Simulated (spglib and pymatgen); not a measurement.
Space group Pnma (No. 62); a = 6.0914 Å, b = 3.6732 Å, c = 7.0597 Å, α = 90.00°, β = 90.00°, γ = 90.00°

| atom | site | symmetry | x | y | z |
|---|---|---|---|---|---|
| Mn | 4c | .m. | 0.4686 | 0.2500 | 0.1787 |
| Ni | 4c | .m. | 0.1425 | 0.7500 | 0.0603 |
| Ge | 4c | .m. | 0.2413 | 0.2500 | 0.8741 |

List all atoms of the conventional cell.

12 atoms, in fractional coordinates:

| atom | x | y | z |
|---|---|---|---|
| Mn | 0.0314 | 0.7500 | 0.6787 |
| Mn | 0.4686 | 0.2500 | 0.1787 |
| Mn | 0.5314 | 0.7500 | 0.8213 |
| Mn | 0.9686 | 0.2500 | 0.3213 |
| Ni | 0.1425 | 0.7500 | 0.0603 |
| Ni | 0.3575 | 0.2500 | 0.5603 |
| Ni | 0.6425 | 0.7500 | 0.4397 |
| Ni | 0.8575 | 0.2500 | 0.9397 |
| Ge | 0.2413 | 0.2500 | 0.8741 |
| Ge | 0.2587 | 0.7500 | 0.3741 |
| Ge | 0.7413 | 0.2500 | 0.6259 |
| Ge | 0.7587 | 0.7500 | 0.1259 |

Coordinates from mp-20007 of the Materials Project (computed, not measured). Analysis: spglib and pymatgen, 0.01 Å.
